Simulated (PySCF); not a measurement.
Gas-phase reaction: BF₃ + BH → BHF₂ + BF

Energies from PySCF (xtb for GFN2), thermal terms from the rigid-rotor harmonic-oscillator model, ideal gas at 1 bar. Table values come from the NASA 1993 polynomials. † marks an energy on the PBE0/def2-TZVP geometry and frequencies; other levels use their own. MP2 freezes the core. All species are closed-shell singlets. MP2 isn't extrapolated to the basis-set limit. The table's entry may be an old estimate for BH, BHF₂, BF (not checked at source).

| level | ΔH°(298 K), kJ |
|---|---|
| table | -156.8 |
| GFN2-xTB | -162.2 |
| MP2/def2-SVP† | ___ |
| PBE/def2-SVP | ___ |
| PBE/def2-TZVP† | ___ |
| PBE0/def2-QZVP† | -160.8 |
| PBE0/def2-TZVP | ___ |
| ωB97X-V/def2-TZVP† | -158.1 |

**Question.** What belongs in the gaps?

**Answer.** 
- MP2/def2-SVP†, ΔH°(298 K), kJ: -153.8
- PBE/def2-SVP, ΔH°(298 K), kJ: -165.8
- PBE/def2-TZVP†, ΔH°(298 K), kJ: -168.6
- PBE0/def2-TZVP, ΔH°(298 K), kJ: -159.3
